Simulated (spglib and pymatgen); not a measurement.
**DyInCu₄ in F-43m**

```cif
data_Cu16Dy4In4
_chemical_formula_sum 'Dy4 In4 Cu16'
_space_group_name_H-M_alt 'F-43m'
_space_group_IT_number 216
_space_group_name_Hall 'F -4 2 3'
_cell_length_a 7.16367
_cell_length_b 7.16367
_cell_length_c 7.16367
_cell_angle_alpha 90.000
_cell_angle_beta 90.000
_cell_angle_gamma 90.000
loop_
_atom_site_label
_atom_site_type_symbol
_atom_site_symmetry_multiplicity
_atom_site_Wyckoff_symbol
_atom_site_fract_x
_atom_site_fract_y
_atom_site_fract_z
_atom_site_occupancy
Dy1 Dy 4 a 0.00000 0.00000 0.00000 1
In1 In 4 d 0.75000 0.75000 0.75000 1
Cu1 Cu 16 e 0.37529 0.37529 0.37529 1
```

Describe the stacking of atomic layers parallel to (111) and the surface mesh of an ideal cut.

Surface mesh 5.065 Å × 5.065 Å, angle 120.0°, area 22.22 Å². The stacking repeats (up to a lateral shift) every 4.136 Å. Layers (atoms within 0.1 Å grouped), per mesh:

```
layer  height (Å)  atoms  gap to next (Å)
-----  ----------  -----  ---------------
1            0.00     Dy             0.52
2            0.52     Cu             0.51
3            1.03     In             1.55
4            2.58    Cu3             1.55
```

Coordinates from mp-1080384 of the Materials Project (computed, not measured). By spglib and pymatgen, symprec 0.01 Å.
